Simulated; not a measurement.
Checking a run of the unnamed code on SbOs₂ (P4/nmm, 6 atoms in the cell). The aim is a self-consistent single point with DFT, PBE, plane waves, default PAW files.

Cell that was meant: a = 4.1507 Å, b = 4.1507 Å, c = 6.3333 Å, α = 90.00°, β = 90.00°, γ = 90.00°.

Part of the input:

Input for the unnamed code:
```yaml
    - { symbol: Sb, position_ang: [2.075328, 0.000000, 4.433283] }
    - { symbol: Sb, position_ang: [0.000000, 2.075328, 1.899979] }
basis:
  ecutwfc: 40
kpoints:
  mp_grid: { grid: [4, 4, 3] }
hamiltonian:
```

The program printed (abridged):

```
   [... lines left out ...]
Symmetry: 16 space group operations
Space group: P4/nmm (ITA 129), of the structure as read, at distance tolerance 4.8e-5 Å
k-points: 12 of 48
Initial density: superposition of atomic densities (neutral atoms: chi_scale 0, normalization atom), corrected by the library's trained network
Initial wavefunctions: pseudopotential atomic-orbital guess
Eigensolver: davidson
Functional: x = pbe(κ = 0.804, μ = 0.2195149727645171), c = pbe(β = 0.06672455060314922)
SCF iter   1: F=—  HF=-56319.518391 eV  |F-HF|=—  |Δ(HF+E_count)|=         —  Δρ=1.54e0  dr2=2.56e3  ethr=1.77e-3  ⟨swp⟩=1.0  Hψ=755  notcnv=0
all-band conjugate gradients solve this SCF's bands
preconditioner: auto → LDOS
SCF iter   2: F=—  HF=-54605.953462 eV  |F-HF|=—  |Δ(HF+E_count)|=    1.71e3  Δρ=9.69e-2  dr2=1.23e1  ethr=1.77e-3  ⟨swp⟩=2.2  Hψ=1344  notcnv=0
   [... lines left out ...]
SCF iter   9: F=—  HF=-54589.351557 eV  |F-HF|=—  |Δ(HF+E_count)|=   1.10e-1  Δρ=6.44e-5  dr2=5.85e-6  ethr=2.41e-8  ⟨swp⟩=2.7  Hψ=1262  notcnv=0  defer=1
SCF iter  10: F=—  HF=-54589.351554 eV  |F-HF|=—  |Δ(HF+E_count)|=   2.92e-6  Δρ=1.84e-5  dr2=6.35e-7  ethr=6.22e-9  ⟨swp⟩=1.5  Hψ=682  notcnv=0  defer=1
SCF iter  11: F=-54589.351554 eV  HF=-54589.351554 eV  |F-HF|=1.58e-8  |Δ(HF+E_count)|=   2.29e-7  Δρ=5.06e-6  dr2=2.80e-8  ethr=1.06e-10  ⟨swp⟩=3.9  Hψ=1878  notcnv=0
SCF 1 converged in 11 iterations: F = -54589.351554 eV  dr2 = 2.80e-8
Free energy (F): -54589.351554 eV
Internal energy: -54589.256322 eV  (E = F + TS)
E sigma→0 (E₀):  -54589.303938 eV
Entropy (-TS):   -0.095231 eV (-15.872 meV/atom)
Fermi energy:    38.529342 eV
--- Forces (eV/Å), atoms counted from 1 ---
  atom   1  Os     0.00000000     0.00000000     0.00000000
  atom   2  Os     0.00000000     0.00000000     0.00000000
  atom   3  Os     0.00000000     0.00000000    28.94702005
  atom   4  Os     0.00000000     0.00000000   -28.94702005
  atom   5  Sb     0.00000000     0.00000000    12.46119945
  atom   6  Sb     0.00000000     0.00000000   -12.46119945
--- Stress (GPa, compression-positive) ---
    -3477.516807       0.000000       0.000000
        0.000000   -3477.516807       0.000000
        0.000000       0.000000   -3349.158248
  P = ⅓ Tr σ = -3434.7306 GPa (-34347.306 kbar)
  The stress holds no Pulay correction (an occupied level lies too near the plane-wave cutoff): it is that at fixed plane waves, as pw.x and ABINIT print it
```

Q: Is anything amiss in this input, and did it matter?

A: The run is not sound. The fault is this: a cutoff meant in Ry typed as a bare number, read as eV. A bare number is read in the key's own unit, and eV, Ry (13.6 eV) and Ha (27.2 eV) lie far apart, so the setting ends up far from the one that was meant. To fix it, convert the value to the unit that the key expects. The run converged in 11 iterations without an error; against the sound input the free energy goes up by 652 eV/atom, the pressure goes from -3.31 to -3435 GPa and the largest force goes from 1.150 to 28.95 eV/Å.

An input that runs soundly differs in these lines (not the only fix; some lines may just follow from the change or write a value another way):
```diff
-  ecutwfc: 40
+  ecutwfc: 420.0
```

With that input, the run converged in 7 iterations: free energy E − TS (on the zero of these files) -58503.2028 eV; Fermi level (on the code's own zero) 19.06 eV; pressure -3.31 GPa; largest force (vector length) 1.150 eV/Å (DFT, PBE, plane waves, default PAW files).

On the sound input: the starting cell was generated: these elements placed on a structure prototype, without a prior relaxation; it need not be a known phase or ordering of this composition. Spin-orbit coupling is off. Spin polarisation is off. With a pressure of about -3 GPa the cell is away from its equilibrium volume at this level. Forces in this geometry exceed 1 eV/Å. The unnamed code's pressure includes its estimate of the finite-basis (Pulay) stress. Without a gap this mesh is coarse (it stands for a supercell whose shortest vector is 17 Å).
